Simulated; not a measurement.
# HfZnB in the AlB2 type: Migdal–Eliashberg transition temperature, part 2 of 3

Wanted: λ, ω_log and Tc of HfZnB in the AlB2 type. The cell shown first is a relaxed one, from steps not shown here.

DFT PBEsol, scalar-relativistic, plane waves, PAW; PAW set soft_1.

So far, coupling constant λ: step 2 (coupling and resistivity: q 3×3×2, k 9×9×6, scattering …) 0.599.

The structure was built from a prototype and need not be the compound's stable phase.

## 3. Coupling and resistivity: scattering mesh 18×18×16

The next rung changes the scattering mesh, which samples the Fermi surface.

Contents of input.yaml:

```yaml
crystal:
  lattice:
    - [3.5855938059, 0.0, 0.0]
    - [-1.7927969029, 3.1052153236, 0.0]
    - [0.0, 0.0, 3.5192519806]
  atoms:
    - { symbol: Hf, position: [0.0, 0.0, 0.0] }
    - { symbol: B, position: [0.3333333333, 0.6666666667, 0.5] }
    - { symbol: Zn, position: [0.6666666667, 0.3333333333, 0.5] }
kpoints:
  mp_grid: { grid: [9, 9, 6] }
hamiltonian:
  xc: pbesol
  pseudopotentials: { kind: paw, paw: { folder: soft_1 }, xc_functional: pbe }
scf:
  occupations: { method: methfessel_paxton, width: 0.2 }
output:
  eigenvalues: true
phonons:
  method: dfpt
  qmesh: [3, 3, 2]
  temperatures: { t_max: 1000, t_step: 50 }
  qpath:
    path:
      - [[0.0, 0.0, 0.0], [0.5, 0.0, 0.0], [0.33333333, 0.33333333, 0.0], [0.0, 0.0, 0.0], [0.0, 0.0, 0.5], [0.5, 0.0, 0.5], [0.33333333, 0.33333333, 0.5], [0.0, 0.0, 0.5]]
      - [[0.5, 0.0, 0.5], [0.5, 0.0, 0.0]]
      - [[0.33333333, 0.33333333, 0.5], [0.33333333, 0.33333333, 0.0]]
    npoints: 10
  electrical_resistivity:
    mesh: [18, 18, 16]
    temperatures: [20.0, 50.0, 77.0, 100.0, 150.0, 200.0, 300.0, 400.0, 600.0, 800.0]
  superconductivity: { mesh: [18, 18, 16] }
```

Started as:

```sh
$ dft run input.yaml --threads 4 --pin off --max-ram 12288MiB --backend cpu --events-out ev --progress --plain --runs-dir out
```

Numbers of over 12 decimals in the logs are rounded to 6 here.

The program printed:

```text
[...]
Crystal: 3 atoms, lattice volume = 39.183 Å³
Basis set: ecut = 420 eV, 761 PW (Γ), exchange–correlation on 48×48×48 points (8 copies of the dense FFT grid, shifted against one another)
Bands: 25, of which v1, the nominal top of the filled ones, is band 21 counted from 1 (20 counted from 0)
Symmetry: 12 space group operations
k-points: 48 of 486 (time reversal used)
[...]
SCF iter   1: F=—  HF=-19035.059169 eV  |F-HF|=—  |Δ(HF+E_count)|=         —  Δρ=1.75e-1  dr2=8.93e0  ethr=3.10e-3  ⟨swp⟩=4.9  Hψ=5100  notcnv=0
[...]
SCF iter  14: F=-19033.205180 eV  HF=-19033.205180 eV  |F-HF|=7.28e-12  |Δ(HF+E_count)|=  3.64e-12  S|Δr|=    0.00e0  Δρ=3.89e-8  dr2=6.61e-13  ethr=1.00e-12  ⟨swp⟩=7.0  Hψ=6306  notcnv=0
SCF 1 converged in 14 iterations: F = -19033.205180 eV  dr2 = 6.61e-13
[...]
NSCF: frozen V_eff on 48 k-points
[...]
SCF iter   1: F=—  HF=-19035.059169 eV  |F-HF|=—  |Δ(HF+E_count)|=         —  Δρ=1.75e-1  dr2=8.93e0  ethr=3.10e-3  ⟨swp⟩=4.9  Hψ=5100  notcnv=0
[...]
SCF iter  14: F=-19033.205180 eV  HF=-19033.205180 eV  |F-HF|=3.64e-12  |Δ(HF+E_count)|=  3.64e-12  S|Δr|=    0.00e0  Δρ=3.91e-8  dr2=6.75e-13  ethr=1.00e-12  ⟨swp⟩=3.4  Hψ=3321  notcnv=0
SCF 2 converged in 14 iterations: F = -19033.205180 eV  dr2 = 6.75e-13
[...]
SCF converged after 14 iterations
[...]
Free energy (F): -19033.205180 eV
[...]
Internal energy: -19033.200744 eV  (E = F + TS)
E sigma→0 (E₀):  -19033.204071 eV
Entropy (-TS):   -0.004436 eV (-1.479 meV/atom)
Fermi energy:    16.038685 eV
[...]
--- Band table (eV; the first three rows and the last of 48) ---
  k-point 0: bands = [... 17 lower, 15.1482, 15.1482, 15.3830, 16.3791, 19.6547, 19.6547, 20.2647, 21.2043]
  k-point 1: bands = [... 17 lower, 13.8865, 15.4821, 15.4821, 17.3114, 18.6010, 18.6010, 20.6006, 21.3390]
  k-point 2: bands = [... 17 lower, 11.6564, 16.4217, 16.4217, 17.5711, 17.5711, 18.8597, 19.8490, 19.8490]
  k-point 47: bands = [... 17 lower, 10.4385, 13.4152, 14.1177, 14.8004, 19.9446, 21.1798, 21.5944, 22.3221]
[...]
ASR residual: 2.690e-5 → 0.000e0 eV/Å²; symmetrization residual: 4.361e-7 eV/Å²
  ASR residual per site (eV/Å²): 2.69e-5 6.70e-6 3.87e-6
  Γ frequencies (cm⁻¹): 0.00 0.00 0.00 163.36 201.38 201.38 213.23 553.46 553.46
--- Phonons (arbitrary-q DFPT): 6 irreducible q on the 3×3×2 mesh ---
[...]
interpolated dispersion: 93 rows × 9 modes
[...]
--- Electrical resistivity: potentials and phonons of a 3×3×2 supercell ---
[...]
at the Fermi level of each mesh (of a tensor a third of its trace):
[...]
18×18×16                     0.5360              5.6730    0.6211    0.6590          16.969
          9×9×8                     0.5027              5.2848    0.5841    0.6270          16.869
  resistivity on the deck's mesh, µΩ·cm:
[...]
20.00     5.2332e-2              no     4.9663e-2     4.9663e-2     5.7670e-2       1.0720e-1         5.4559e-2
     50.00      1.3518e0              no      1.2147e0      1.2147e0      1.6261e0        1.6218e0          1.2584e0
     77.00      3.4182e0              no      3.0369e0      3.0369e0      4.1807e0        3.7230e0          3.1552e0
    100.00      5.4134e0              no      4.7798e0      4.7798e0      6.6805e0        5.6982e0          4.9982e0
    150.00      9.9071e0              no      8.6931e0      8.6931e0      1.2335e1        1.0132e1          9.1789e0
    200.00      1.4404e1              no      1.2626e1      1.2626e1      1.7959e1        1.4597e1          1.3380e1
    300.00      2.3308e1              no      2.0464e1      2.0464e1      2.8996e1        2.3485e1          2.1708e1
    400.00      3.2094e1              no      2.8229e1      2.8229e1      3.9823e1        3.2283e1          2.9924e1
    600.00      4.9481e1              no      4.3652e1      4.3652e1      6.1140e1        4.9739e1          4.6180e1
    800.00      6.6842e1              no      5.9130e1      5.9130e1      8.2265e1        6.7204e1          6.2411e1
[...]
vibrations of 18 cells: unjudged by the run; compare a larger repeat
[...]
--- Superconductivity: potentials and phonons of a 3×3×2 supercell ---
           mesh         λ    ħω_log (meV)  μ* declared at (meV)
       18×18×16    0.6211          16.969               26.394
          9×9×8    0.5841          16.869               26.262
  λ by the species' shares of the modes' patterns: Hf 0.3104, B 0.1763, Zn 0.1344
[...]
0.08      6.028         6.267         5.571         5.563         5.715         5.708          5.707
      0.10      4.987         5.164         4.482         4.477         4.621         4.616          4.616
      0.12      4.031         4.161         3.534         3.531         3.667         3.664          3.664
      0.13      3.588         3.699         3.113         3.110         3.242         3.240          3.239
      0.14      3.170         3.263         2.725         2.723         2.850         2.848          2.847
      0.16      2.411         2.476         2.047         2.046         2.163         2.162          2.160
      0.20      1.222         1.250         1.052         1.052         1.144         1.144          1.143
[...]
vibrations of 18 cells: unjudged by the run; compare a larger repeat
[...]
```

It took 4.3 min on 4 threads of Arm Neoverse V2, shared host; peak memory 1.5 GiB.

This step gave:

```yaml
resistivity_at_300_k: 23.31 μΩ cm, mean of the axes
coupling_constant_lambda: 0.6211
density_of_states_at_the_fermi_level: 0.536 states/eV a spin and cell
log_mean_phonon_energy_omega_log: 16.97 meV
transport_coupling_constant_lambda_tr: 0.6379, 0.6379, 0.7012 (xx, yy, zz)
drude_plasma_energy: 5.895, 5.895, 5.201 eV (xx, yy, zz)
resistivity_times_mean_free_path: 9.933, 9.933, 11.71 × 10⁻¹⁶ Ω m² (xx, yy, zz)
second_moment_phonon_energy_omega: 26.39 meV
```

Transition temperatures:

```
  μ*  McMillan Tc (K)  Allen–Dynes Tc (K)  isotropic Fermi-surface Tc (K)  isotropic full bandwidth Tc (K)  anisotropic Fermi-surface Tc (K)  anisotropic full bandwidth Tc (K)  anisotropic narrow window Tc (K)
0.08             6.03                6.27                            5.57                             5.56                              5.72                               5.71                              5.71
 0.1             4.99                5.16                            4.48                             4.48                              4.62                               4.62                              4.62
0.12             4.03                4.16                            3.53                             3.53                              3.67                               3.66                              3.66
0.13             3.59                 3.7                            3.11                             3.11                              3.24                               3.24                              3.24
0.14             3.17                3.26                            2.72                             2.72                              2.85                               2.85                              2.85
0.16             2.41                2.48                            2.05                             2.05                              2.16                               2.16                              2.16
 0.2             1.22                1.25                            1.05                             1.05                              1.14                               1.14                              1.14
```

Between step 2 and this run (scattering mesh 18×18×16) the value for the coupling constant λ moves from 0.599 to 0.621 (+4 %).

(Part 2 of 3 ends here.)

[Logs are printed without paths, hosts, clocks, repeated set-up lines and the standing remarks that a program may print on its own settings, such as how far it seeks lower states.]

[Hosts, paths, dates, database ids (printed as entryN), source tags and the programs' standing remarks are cut or masked in the printed files.]
